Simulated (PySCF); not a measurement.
Homolysis of single bonds, series Al F-H. All species are isolated molecules in the gas phase. Strings in code marks are SMILES.

Level of theory: PBE-D3(BJ)/def2-TZVP // PBE0-D3(BJ)/def2-TZVP run with PySCF. 

```
species                          dipole moment (D)
-------------------------------  -----------------
radical fragment (`[F][Al][F]`)               1.68
whole molecule (`[F][AlH][F]`)                1.27
radical fragment (`[F][AlH]`)                 1.46
whole molecule (`[F][AlH2]`)                  1.27
radical fragment (`[AlH2]`)                   0.39
whole molecule (`[AlH3]`)                     0.00
```
